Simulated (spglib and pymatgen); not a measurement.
Space group Pm-3m (No. 221); a = b = c = 4.7308 Å, α = β = γ = 90.00°

```json
[
 {"atom": "Y", "site": "1a", "symmetry": "m-3m", "x": "0.0000", "y": "0.0000", "z": "0.0000"},
 {"atom": "Tl", "site": "3c", "symmetry": "4/mm.m", "x": "0.0000", "y": "0.5000", "z": "0.5000"}
]
```

The cell is strained by +2 % along [010]; perpendicular directions and fractional coordinates are kept.

Task: What space group results, and how do the sites split?

Result: Tetragonal, point group 4/mmm (order 16, from 48), Pearson symbol tP4. (No energy is implied.) Sites in one of the equivalent settings:

Space group P4/mmm (No. 123); a = b = 4.731 Å, c = 4.825 Å, α = β = γ = 90.00°

```tsv
atom	site	symmetry	x	y	z
Y	1a	4/mmm	0.0000	0.0000	0.0000
Tl	2e	mmm.	0.0000	0.5000	0.5000
Tl	1c	4/mmm	0.5000	0.5000	0.0000
```

The structure is the DFT-relaxed one (GGA, GGA+U or r2SCAN) of Materials Project entry mp-2393. (spglib and pymatgen; tolerance 0.01 Å.)
